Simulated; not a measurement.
## GeH2 (model cell, started as rutile): a soft mode frozen in

Wanted: the energy along a soft mode of GeH2 (model cell, started as rutile) and the structure at the end.

Main program and level: unnamed code; DFT PBEsol, scalar-relativistic, plane waves, PAW.

The structure was built from a prototype and need not be the compound's stable phase.

### Step 1. Starting point

Symmetry: P4_2/mnm, No. 136, tetragonal system. Conventional cell: a = 4.316 Å, b = 4.316 Å, c = 3.250 Å, α = 90.00°, β = 90.00°, γ = 90.00°. Ge has 2 H at 1.89 Å nearest. Nearest to H lie 1 Ge at 1.89 Å. Farther neighbours are not listed.

Coordinates:

```cif
data_structure
_symmetry_space_group_name_H-M 'P 1'
_symmetry_Int_Tables_number 1
_cell_length_a 4.3162
_cell_length_b 4.3162
_cell_length_c 3.2501
_cell_angle_alpha 90.000
_cell_angle_beta 90.000
_cell_angle_gamma 90.000
_cell_volume 60.55
loop_
_atom_site_label
_atom_site_type_symbol
_atom_site_fract_x
_atom_site_fract_y
_atom_site_fract_z
_atom_site_occupancy
Ge1 Ge 0.00000 0.00000 0.00000 1
Ge2 Ge 0.50000 0.50000 0.50000 1
H3 H 0.30963 0.30963 0.00000 1
H4 H 0.69037 0.69037 0.00000 1
H5 H 0.80963 0.19037 0.50000 1
H6 H 0.19037 0.80963 0.50000 1
```

### Step 2. Response at finite wavevector

The cell comes from relaxations at this level that are not shown. Stability and thermal properties need the whole zone. Linear response on a 2×2×2 q mesh gives force constants as far as a supercell of that size would.

input.yaml

```yaml
crystal:
  lattice:
    - [4.3161536403, 0.0, 0.0]
    - [0.0, 4.3161536403, 0.0]
    - [0.0, 0.0, 3.2501309717]
  atoms:
    - { symbol: Ge, position: [0.0, 0.0, 0.0] }
    - { symbol: Ge, position: [0.5, 0.5, 0.5] }
    - { symbol: H, position: [0.3096270202, 0.3096270202, 0.0] }
    - { symbol: H, position: [0.6903729798, 0.6903729798, 0.0] }
    - { symbol: H, position: [0.8096270202, 0.1903729798, 0.5] }
    - { symbol: H, position: [0.1903729798, 0.8096270202, 0.5] }
kpoints:
  mp_grid: { grid: [8, 8, 10] }
hamiltonian:
  xc: pbesol
scf:
  occupations: { method: methfessel_paxton, width: 0.15 }
output:
  eigenvalues: true
phonons:
  method: dfpt
  qmesh: [2, 2, 2]
  temperatures: { t_max: 1000, t_step: 50 }
  qpath:
    path:
      - [[0.0, 0.0, 0.0], [0.0, 0.5, 0.0], [0.5, 0.5, 0.0], [0.0, 0.0, 0.0], [0.0, 0.0, 0.5], [0.0, 0.5, 0.5], [0.5, 0.5, 0.5], [0.0, 0.0, 0.5]]
      - [[0.0, 0.5, 0.0], [0.0, 0.5, 0.5]]
      - [[0.5, 0.5, 0.0], [0.5, 0.5, 0.5]]
    npoints: 10
```

On the command line:

```console
dft run input.yaml --threads 8 --pin off --max-ram 14336MiB --backend cpu --events-out ev --progress --plain --runs-dir out
```

Numbers of over 12 decimals in the logs are rounded to 6 here.

What it wrote:

```text
Warning: phonons: the dynamical matrix that this run interpolates holds no multipole term above the dipole-dipole one, and a site of this crystal is no centre of inversion, so its interpolated transverse optical and acoustic branches and sound speeds can stay off near Gamma, and the density of states and the thermodynamics with them. What a run solves at a wave vector of phonons.qpoints, Gamma apart, where the deck admits one, is free of this, and under fd what a larger phonons.supercell samples
Engine: dft, aarch64-unknown-linux-gnu
Pseudopotentials: kind: paw
Pseudopotential: Ge, paw, valence charge 14, recommended cutoff 420 eV (normal), Ge.paw
Pseudopotential: H, paw, valence charge 1, recommended cutoff 420 eV (normal), H.paw
Functional definition: PBEsol
  exchange = pbesol_x
  correlation = pbesol_c
Crystal: 6 atoms, lattice volume = 60.547 Å³
Basis set: ecut = 420 eV, 1171 PW (Γ), exchange–correlation on 60×60×48 points (8 copies of the dense FFT grid, shifted against one another)
Bands: 22, of which v1, the nominal top of the filled ones, is band 16 counted from 1 (15 counted from 0)
Symmetry: 16 space group operations
k-points: 90 of 640
Non-local potential: Ge, projectors of the file, l = 0: 2, l = 1: 2, l = 2: 3, l = 3: 1
Non-local potential: H, projectors of the file, l = 0: 2, l = 1: 1
PAW form: soft (Blöchl's): semilocal exchange-correlation on the pseudo side does not see the compensation charge
PAW frozen core: Ge, regenerated for the run's functional, and the local potential with it (the file was generated under x = pbe(κ = 0.804, μ = 0.219515), c = pbe(β = 0.066725))
PAW one-centre angular grid: Ge, 590 points (default); XC on 64 Gauss nodes
PAW one-centre angular grid: H, 110 points (default); XC on 64 Gauss nodes
Initial density: superposition of atomic densities (neutral atoms: chi_scale 0, normalization atom), corrected by the library's trained network
Initial wavefunctions: pseudopotential atomic-orbital guess
Functional: x = pbesol(κ = 0.804, μ = 0.123457), c = pbesol(β = 0.046)
SCF iter   1: F=—  HF=-8566.751557 eV  |F-HF|=—  |Δ(HF+E_count)|=         —  Δρ=7.97e-3  dr2=2.96e-2  ethr=1.77e-3  ⟨swp⟩=5.1  Hψ=8043  notcnv=0
preconditioner: auto → Kerker (q_TF=auto, 2.453 Å⁻¹)  [metal: Δε(μ)=0.047 eV  Ē_g=21.867 eV  σ=0.150 eV  W_gap=0.26  n_scr=18 (ndim 8)  ℏωp=27.0 eV  f_vac=0.000  D(μ)=1.41/eV (n_scr^D=6)]
SCF iter   2: F=—  HF=-8566.743470 eV  |F-HF|=—  |Δ(HF+E_count)|=   8.09e-3  S|Δr|=    0.00e0  Δρ=4.20e-3  dr2=8.70e-3  ethr=9.24e-5  ⟨swp⟩=1.0  Hψ=2700  notcnv=0
SCF iter   3: F=—  HF=-8566.740679 eV  |F-HF|=—  |Δ(HF+E_count)|=   2.79e-3  S|Δr|=    0.00e0  Δρ=6.81e-4  dr2=1.49e-4  ethr=2.72e-5  ⟨swp⟩=3.0  Hψ=3361  notcnv=0
SCF iter   4: F=—  HF=-8566.740524 eV  |F-HF|=—  |Δ(HF+E_count)|=   1.55e-4  S|Δr|=    0.00e0  Δρ=3.88e-4  dr2=5.42e-5  ethr=4.67e-7  ⟨swp⟩=2.2  Hψ=3143  notcnv=0
SCF iter   5: F=—  HF=-8566.740564 eV  |F-HF|=—  |Δ(HF+E_count)|=   3.99e-5  S|Δr|=    0.00e0  Δρ=1.68e-4  dr2=1.13e-5  ethr=1.70e-7  ⟨swp⟩=2.0  Hψ=3320  notcnv=0
SCF iter   6: F=—  HF=-8566.740555 eV  |F-HF|=—  |Δ(HF+E_count)|=   9.28e-6  S|Δr|=    0.00e0  Δρ=5.09e-5  dr2=1.46e-6  ethr=3.53e-8  ⟨swp⟩=2.0  Hψ=3251  notcnv=0
SCF iter   7: F=—  HF=-8566.740554 eV  |F-HF|=—  |Δ(HF+E_count)|=   6.74e-7  S|Δr|=    0.00e0  Δρ=5.37e-6  dr2=3.10e-8  ethr=4.58e-9  ⟨swp⟩=2.0  Hψ=3320  notcnv=0
SCF iter   8: F=—  HF=-8566.740554 eV  |F-HF|=—  |Δ(HF+E_count)|=   3.86e-9  S|Δr|=    0.00e0  Δρ=2.04e-6  dr2=1.56e-9  ethr=9.69e-11  ⟨swp⟩=2.0  Hψ=3321  notcnv=0
SCF iter   9: F=—  HF=-8566.740554 eV  |F-HF|=—  |Δ(HF+E_count)|=  6.20e-10  S|Δr|=    0.00e0  Δρ=2.65e-7  dr2=3.22e-11  ethr=4.88e-12  ⟨swp⟩=2.0  Hψ=2918  notcnv=0
SCF iter  10: F=-8566.740554 eV  HF=-8566.740554 eV  |F-HF|=1.82e-12  |Δ(HF+E_count)|=  1.27e-11  S|Δr|=    0.00e0  Δρ=2.48e-8  dr2=3.82e-13  ethr=1.00e-12  ⟨swp⟩=7.4  Hψ=8478  notcnv=0
SCF 1 converged in 10 iterations: F = -8566.740554 eV  dr2 = 3.82e-13
  greatest PAW one-centre occupation: 0.998 electrons in one spin orbital (limit 2), on the Ge atom at site 0 (counted from 0), in its partial waves of l = 2
Initial density: read from a saved state, or passed on in memory by an earlier SCF of this step, an earlier step, the calling program or the single point that the run made first
iter 1 solved again at ethr=1.21e-7 eV; its pass at ethr=3.10e-3 eV (dr2=3.86e-5 eV) is discarded
SCF iter   1: F=—  HF=-8566.740554 eV  |F-HF|=—  |Δ(HF+E_count)|=         —  Δρ=3.32e-7  dr2=5.64e-11  ethr=1.21e-7  ⟨swp⟩=2.9  Hψ=12697  notcnv=0
eigensolver tolerance schedule: the retry pair's looser diagonalisation over-reported the residual by 683943.40 of it (diagonalisation noise at an unbounded share of the residual, at the tolerance the schedule requests for it); recorded, not acted on — ethr = c·dr2/N_el stays at c = 1.0e-1
preconditioner: auto → Kerker (q_TF=auto, 2.453 Å⁻¹)  [metal: Δε(μ)=0.062 eV  Ē_g=21.840 eV  σ=0.150 eV  W_gap=0.34  n_scr=18 (ndim 8)  ℏωp=27.0 eV  f_vac=0.000  D(μ)=1.35/eV (n_scr^D=6)]
SCF iter   2: F=—  HF=-8566.740554 eV  |F-HF|=—  |Δ(HF+E_count)|=   1.20e-7  S|Δr|=    0.00e0  Δρ=2.88e-7  dr2=3.19e-11  ethr=1.00e-12  ⟨swp⟩=3.1  Hψ=4679  notcnv=0
SCF iter   3: F=—  HF=-8566.740554 eV  |F-HF|=—  |Δ(HF+E_count)|=  4.91e-11  S|Δr|=    0.00e0  Δρ=1.48e-7  dr2=9.69e-12  ethr=1.00e-12  ⟨swp⟩=1.9  Hψ=4951  notcnv=0
SCF iter   4: F=-8566.740554 eV  HF=-8566.740554 eV  |F-HF|=5.46e-12  |Δ(HF+E_count)|=  1.09e-11  S|Δr|=    0.00e0  Δρ=7.08e-8  dr2=2.67e-12  ethr=1.00e-12  ⟨swp⟩=2.0  Hψ=3777  notcnv=0
SCF 2 converged in 4 iterations: F = -8566.740554 eV  dr2 = 2.67e-12
  greatest PAW one-centre occupation: 0.998 electrons in one spin orbital (limit 2), on the Ge atom at site 1 (counted from 0), in its partial waves of l = 2
phonons: the bands overlap, so this run is a metal and interpolates without the dipole-dipole term. If the crystal is really an insulator or semiconductor, its LO-TO splitting is missing
NSCF: frozen V_eff on 90 k-points
NSCF: frozen V_eff on 204 k-points
DFPT response loops at q = (0, 0, 0) (fractional): preconditioner auto → Kerker (q_TF=auto, 2.453 Å⁻¹) (partly filled bands, converged f_vac=0.000); β = 1.00, the filter's whole step (`scf.mixing.beta` (0.50) is not read by the response loops under this deck's `scf.mixing.preconditioner`; to damp them name `kerker` or `kerker_dos`, under which they read `scf.mixing.beta`, and type it under 1.00, their step now; both keys bind the ground state too); Broyden in place of MSR1
NSCF: frozen V_eff on 408 k-points
DFPT response loops at q = (0, 0, -0.5) (fractional): mixed as the last ones told, above
NSCF: frozen V_eff on 408 k-points
DFPT response loops at q = (0, -0.5, 0) (fractional): mixed as the last ones told, above
NSCF: frozen V_eff on 408 k-points
DFPT response loops at q = (0, -0.5, -0.5) (fractional): mixed as the last ones told, above
NSCF: frozen V_eff on 408 k-points
DFPT response loops at q = (-0.5, -0.5, 0) (fractional): mixed as the last ones told, above
NSCF: frozen V_eff on 408 k-points
DFPT response loops at q = (-0.5, -0.5, -0.5) (fractional): mixed as the last ones told, above
SCF converged after 10 iterations
Stability not checked: this state was not tested for a lower state beside it, because cold or Methfessel-Paxton smearing, or corrected tetrahedra, fill the levels in a way that the test cannot read (fill_not_monotonic; see scf.lower_state_search)
Free energy (F): -8566.740554 eV
Harris-Foulkes:  -8566.740554 eV  (|F-HF|=1.82e-12)
Internal energy: -8566.739779 eV  (E = F + TS)
E sigma→0 (E₀):  -8566.740360 eV
Entropy (-TS):   -0.000775 eV (-0.129 meV/atom)
Fermi energy:    7.140968 eV
--- Per-component energies (eV) ---
  E_band       = -346.082914
  E_kinetic    = 271.396179
  E_local      = -4920.341938  (includes V_loc(G=0)·N_el)
  E_nonlocal   = 838.221638
  E_hartree    = 2125.827608
  E_xc         = -184.217509
  E_vxc        = -173.844619  (∫ρ·V_xc dr)
  E_paw        = -3951.527377  (= ΣΔE_a)
  E_vpaw       = -613.166150  (= ΣTr[D̂ρ^β])
  E_aug_tail   = -0.003212  (compensation charges beyond the density's cutoff)
  E_ewald      = -2747.931040
  E_core_change = 1.835872  (= ΣΔE_core)
  E_smearing   = -0.000775  (= −TS)
  E_closure    = 0.000000  (closes the sum)
  Σ components = -8566.740554   (vs F -8566.740554, Δ=0.00e0)
--- Band table (eV; the first three rows and the last of 90) ---
  k-point 0: bands = [... 12 lower, 1.0863, 1.0863, 5.4195, 8.5799, 9.0323, 9.8880, 9.8880, 12.3198, ... 2 higher]
  k-point 1: bands = [... 12 lower, 1.2048, 1.2048, 4.4086, 9.1704, 9.2129, 9.9352, 9.9352, 10.6166, ... 2 higher]
  k-point 2: bands = [... 12 lower, 1.5470, 1.5470, 2.6241, 8.4250, 9.5849, 9.8609, 9.8609, 10.1129, ... 2 higher]
  k-point 89: bands = [... 12 lower, 1.2300, 1.2300, 1.7669, 1.7669, 5.5296, 5.5296, 13.9744, 13.9744, ... 2 higher]
--- Phonons (Γ-DFPT): 4 representative perturbations + reference (Σ response iterations 15) ---
  ASR residual: 1.188e-5 → 0.000e0 eV/Å²; symmetrization residual: 2.792e-7 eV/Å²
  ASR residual per site (eV/Å²): 1.19e-5 1.19e-5 3.40e-6 3.40e-6 3.40e-6 3.40e-6
  Γ frequencies (cm⁻¹): -553.27 -395.54 0.00 0.00 0.00 95.89 175.40 175.40 296.63 355.77 355.77 558.85 558.85 607.97 607.97 722.24 881.82 1121.42
--- Phonons (arbitrary-q DFPT): 6 irreducible q on the 2×2×2 mesh ---
  q = [0.0000, 0.0000, 0.0000] (star 1, of the zone-centre solve; hermiticity 1.15e-7, symmetrization 3.24e-12): -553.27 -395.54 -0.00 -0.00 0.00 95.89 175.40 175.40 296.63 355.77 355.77 558.85 558.85 607.97 607.97 722.24 881.82 1121.42
  q = [0.0000, 0.0000, -0.5000] (star 1, 4 solved perturbations in 660 linear systems a pass and spin channel, the states on 204 of 640 k-point pairs; hermiticity 5.77e-8, symmetrization 1.09e-12): -828.53 -828.53 80.52 80.52 108.16 108.16 173.81 173.81 308.02 308.02 365.11 365.11 527.94 527.94 673.22 673.22 979.75 979.75
  q = [0.0000, -0.5000, 0.0000] (star 2, 6 solved perturbations on 204 of 640 k-point pairs; hermiticity 1.29e-7, symmetrization 5.29e-13): -329.54 -329.54 41.99 41.99 99.83 99.83 106.50 106.50 394.93 394.93 531.85 531.85 616.22 616.22 672.61 672.61 944.91 944.91
  q = [0.0000, -0.5000, -0.5000] (star 2, 6 solved perturbations on 204 of 640 k-point pairs; hermiticity 3.90e-8, symmetrization 7.09e-14): -675.59 -675.59 10.90 10.90 93.24 93.24 179.52 179.52 374.44 374.44 483.49 483.49 555.00 555.00 729.10 729.10 1009.57 1009.57
  q = [-0.5000, -0.5000, 0.0000] (star 1, 4 solved perturbations in 660 linear systems a pass and spin channel, the states on 204 of 640 k-point pairs; hermiticity 4.12e-8, symmetrization 1.21e-12): -450.78 -450.78 -136.08 -136.08 53.97 53.97 62.18 62.18 190.35 190.35 490.07 490.07 553.72 553.72 574.70 574.70 980.04 980.04
  q = [-0.5000, -0.5000, -0.5000] (star 1, 4 solved perturbations in 660 linear systems a pass and spin channel, the states on 204 of 640 k-point pairs; hermiticity 3.36e-8, symmetrization 8.91e-13): -785.88 -785.88 68.41 68.41 114.43 114.43 175.21 175.21 351.14 351.14 493.57 493.57 574.14 574.14 607.81 607.81 965.70 965.70
  sum rule: each row above includes the acoustic sum rule's correction from the zone centre's row sums; it moved no ω² by more than (0.98 cm⁻¹)²
  mesh force constants: q→R imaginary residual 2.86e-17; ASR residual 1.188e-5 → 0.000e0 eV/Å²; symmetrization residual 2.220e-15 eV/Å²
  interpolated dispersion: 93 rows × 18 modes
  density of states and harmonic sums: on the 14×14×20 q-mesh, interpolated from the force constants of a 2×2×2 supercell (no non-analytic term)
  largest difference from the sums on the solved wave vectors: F 5.10e-2 eV, S 5.99e-5 and C_V 3.73e-5 eV/K
  zero-point energy: 0.396150 eV/cell   skipped modes (ω ≤ 0): 998, of them read as no rigid motion or as one in doubt: 995 (2.485e0 modes/cell left out, lowest -828.53 cm⁻¹)   left out of the sums: 1.38e-1 of the cell's modes: C_V's classical limit lies that fraction below 3 k_B per atom; for a crystal, a wire or a layer, F and S can be off by more, and a phonons.interpolated_qmesh denser along its periods is the remedy for the sampling
```

It took 88 s on 8 threads of Arm Neoverse V2, shared host; peak memory 1 GiB.

The column dr2 measures how far the density is from self-consistency, as an energy; F and HF (Harris–Foulkes) agree once it is small.

Numbers from this step:

| Item | Value |
| --- | --- |
| volume per atom | 10.09 Å³ |
| gap on the k-mesh | 0 eV |
| sum-rule residual before enforcement | 1.19e-5 eV/Å² |
| lowest frequency on the path | -828.5 cm⁻¹ |
| point group | 4/mmm |
| highest frequency on the path or at a solved wavevector | 1121 cm⁻¹ |
| highest optical mode at the zone centre (no LO-TO term) | 1121 cm⁻¹ |
| lowest optical zone-centre mode | -553.3 cm⁻¹ |
| lowest mode on the q mesh (acoustic modes at Γ apart) | -828.5 cm⁻¹ |

Frequencies (cm⁻¹) solved at each irreducible wavevector; negative means imaginary. Frequencies by wavevector, by row:

| q in reciprocal lattice units | star | mode 1 | mode 2 | mode 3 | mode 4 | mode 16 | mode 17 | mode 18 |
| --- | --- | --- | --- | --- | --- | --- | --- | --- |
| 0 0 0 | 1 | -553.3 | -395.5 | 0 | 0 | 722.2 | 881.8 | 1121 |
| 0 0 -0.5 | 1 | -828.5 | -828.5 | 80.5 | 80.5 | 673.2 | 979.8 | 979.8 |
| 0 -0.5 0 | 2 | -329.5 | -329.5 | 42 | 42 | 672.6 | 944.9 | 944.9 |
| 0 -0.5 -0.5 | 2 | -675.6 | -675.6 | 10.9 | 10.9 | 729.1 | 1010 | 1010 |
| -0.5 -0.5 0 | 1 | -450.8 | -450.8 | -136.1 | -136.1 | 574.7 | 980 | 980 |
| -0.5 -0.5 -0.5 | 1 | -785.9 | -785.9 | 68.4 | 68.4 | 607.8 | 965.7 | 965.7 |

Interpolated from a 2×2×2 q mesh, rough between the solved points. Phonon branches along the path, in cm⁻¹:

| point | branch 1 | branch 2 | branch 3 | branch 4 | branch 15 | branch 16 | branch 17 | branch 18 |
| --- | --- | --- | --- | --- | --- | --- | --- | --- |
| Γ | -553 | -396 | 0 | 0 | 608 | 722 | 882 | 1121 |
| halfway | -472 | -347 | -16 | 29 | 615 | 703 | 831 | 1088 |
| X | -330 | -330 | 42 | 42 | 673 | 673 | 945 | 945 |
| halfway | -395 | -395 | 53 | 53 | 614 | 614 | 967 | 967 |
| M | -451 | -451 | -136 | -136 | 575 | 575 | 980 | 980 |
| halfway | -454 | -347 | 11 | 24 | 637 | 665 | 820 | 1070 |
| Γ | -553 | -396 | 0 | 0 | 608 | 722 | 882 | 1121 |
| halfway | -400 | -400 | -318 | -128 | 575 | 667 | 904 | 1073 |
| Z | -828 | -828 | 80 | 80 | 673 | 673 | 980 | 980 |
| halfway | -756 | -756 | 84 | 84 | 699 | 699 | 996 | 996 |
| R | -676 | -676 | 11 | 11 | 729 | 729 | 1010 | 1010 |
| halfway | -733 | -733 | 78 | 78 | 670 | 670 | 989 | 989 |
| A | -786 | -786 | 68 | 68 | 608 | 608 | 966 | 966 |
| halfway | -764 | -721 | 40 | 80 | 678 | 688 | 988 | 998 |
| Z | -828 | -828 | 80 | 80 | 673 | 673 | 980 | 980 |
| jump to X | -330 | -330 | 42 | 42 | 673 | 673 | 945 | 945 |
| halfway | -226 | -226 | -29 | -29 | 686 | 686 | 974 | 974 |
| R | -676 | -676 | 11 | 11 | 729 | 729 | 1010 | 1010 |
| jump to M | -451 | -451 | -136 | -136 | 575 | 575 | 980 | 980 |
| halfway | -400 | -400 | -187 | -187 | 566 | 566 | 967 | 967 |
| A | -786 | -786 | 68 | 68 | 608 | 608 | 966 | 966 |

Symmetry leaves 6 wavevectors to solve. The lowest mode among them, the acoustic zeros apart, lies at q = (0, 0, -0.5) and is imaginary, 828.5i cm⁻¹, so the energy falls along it.

### Step 3. The mode frozen in, largest atomic shift 0 Å

The mode followed lies at q = (0, 0, -0.5) with frequency 828.5i cm⁻¹ and is 2-fold degenerate, the softest among the wavevectors solved. At small amplitude the distorted cell has space group no. 63 by a symmetry search on the positions. The undistorted cell that holds it gives the zero of energy on the same k mesh.

System of this step: GeH2 (model cell, started as rutile). The structure is tetragonal, space group P4_2/mnm (No. 136). The conventional cell has a = 4.316 Å, b = 4.316 Å, c = 3.250 Å, α = 90.00°, β = 90.00°, γ = 90.00°. Ge has 2 H at 1.89 Å nearest. Nearest to H lie 1 Ge at 1.89 Å. Farther neighbours are not listed.

input.yaml

```yaml
crystal:
  lattice:
    - [4.3161536403, 0.0, 0.0]
    - [0.0, 4.3161536403, 0.0]
    - [0.0, 0.0, 6.5002619433]
  atoms:
    - { symbol: Ge, position: [0.0, 0.0, 0.0] }
    - { symbol: Ge, position: [0.0, 0.0, 0.5] }
    - { symbol: Ge, position: [0.5, 0.5, 0.25] }
    - { symbol: Ge, position: [0.5, 0.5, 0.75] }
    - { symbol: H, position: [0.3096270202, 0.3096270202, 0.0] }
    - { symbol: H, position: [0.3096270202, 0.3096270202, 0.5] }
    - { symbol: H, position: [0.6903729798, 0.6903729798, 0.0] }
    - { symbol: H, position: [0.6903729798, 0.6903729798, 0.5] }
    - { symbol: H, position: [0.8096270202, 0.1903729798, 0.25] }
    - { symbol: H, position: [0.8096270202, 0.1903729798, 0.75] }
    - { symbol: H, position: [0.1903729798, 0.8096270202, 0.25] }
    - { symbol: H, position: [0.1903729798, 0.8096270202, 0.75] }
kpoints:
  mp_grid: { grid: [8, 8, 6] }
hamiltonian:
  xc: pbesol
scf:
  occupations: { method: methfessel_paxton, width: 0.15 }
output:
  forces: true
  stress: true
  eigenvalues: true
```

What it wrote:

```text
[...]
Crystal: 12 atoms, lattice volume = 121.095 Å³
Basis set: ecut = 420 eV, 2333 PW (Γ), exchange–correlation on 60×60×90 points (8 copies of the dense FFT grid, shifted against one another)
Bands: 44, of which v1, the nominal top of the filled ones, is band 32 counted from 1 (31 counted from 0)
Symmetry: 32 space group operations
[...]
k-points: 60 of 384
[...]
k-point 0: bands = [... 28 lower, 3.0835, 3.0835, 5.4192, 7.5209, 7.5209, 8.5810, 9.0336, 9.8896, ... 8 higher]
  k-point 1: bands = [... 28 lower, 2.6751, 4.3255, 4.6733, 7.8521, 7.8521, 9.0603, 9.1296, 9.9253, ... 8 higher]
  k-point 2: bands = [... 28 lower, 2.2482, 3.2291, 5.7636, 8.6684, 8.6684, 9.1472, 9.4174, 9.8237, ... 8 higher]
  k-point 59: bands = [... 28 lower, 4.5182, 4.5182, 4.5182, 4.5182, 8.2891, 8.2891, 8.2891, 8.2891, ... 8 higher]
[key lines of the parts left out:]
SCF converged after 8 iterations
Free energy (F): -17133.494864 eV
Fermi energy:    7.168250 eV
P = ⅓ Tr σ = -0.0056 GPa (-0.056 kbar)
```

The job ended after 2.4 s (8 threads; peak memory 0.67 GiB; 17 s of CPU time).

This step gave:

```
pressure                         : -0.005586 GPa
energy from the undistorted cell : 0 meV/atom
```

The run ends at a pressure of -0.01 GPa, with forces up to 0.013 eV/Å.

(Part 1 of 2 ends here.)

[Logs are printed without paths, hosts, clocks, repeated set-up lines and the standing remarks that a program may print on its own settings, such as how far it seeks lower states.]

[Hosts, paths, dates, database ids (printed as entryN), source tags and the programs' standing remarks are cut or masked in the printed files.]
